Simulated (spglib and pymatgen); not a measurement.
TaCo₃ structure problem

```yaml
crystal:
  lattice:
    - [5.11864, 0.00000, 0.00000]
    - [-2.55932, 4.43287, 0.00000]
    - [0.00000, 0.00000, 4.11545]
  atoms:
    - { symbol: Ta, position: [0.66667, 0.33333, 0.75000] }
    - { symbol: Ta, position: [0.33333, 0.66667, 0.25000] }
    - { symbol: Co, position: [0.15776, 0.31551, 0.75000] }
    - { symbol: Co, position: [0.84224, 0.68449, 0.25000] }
    - { symbol: Co, position: [0.84224, 0.15776, 0.25000] }
    - { symbol: Co, position: [0.15776, 0.84224, 0.75000] }
    - { symbol: Co, position: [0.68449, 0.84224, 0.75000] }
    - { symbol: Co, position: [0.31551, 0.15776, 0.25000] }
```

Q: Give the reciprocal lattice vectors (with 2π) and the volume of the Brillouin zone.

A: rows in 1/Å:
```
1.2275  0.7087  0.0000
0.0000  1.4174  0.0000
0.0000  0.0000  1.5267
```

Zone volume 2.656 Å⁻³.

Q: How many irreducible k-points remain of a Γ-centred 12×12×12 mesh, with time reversal?

A: 133 of 1728.

The structure is the DFT-relaxed one (GGA, GGA+U or r2SCAN) of Materials Project entry mp-1095124. By spglib and pymatgen, symprec 0.01 Å.
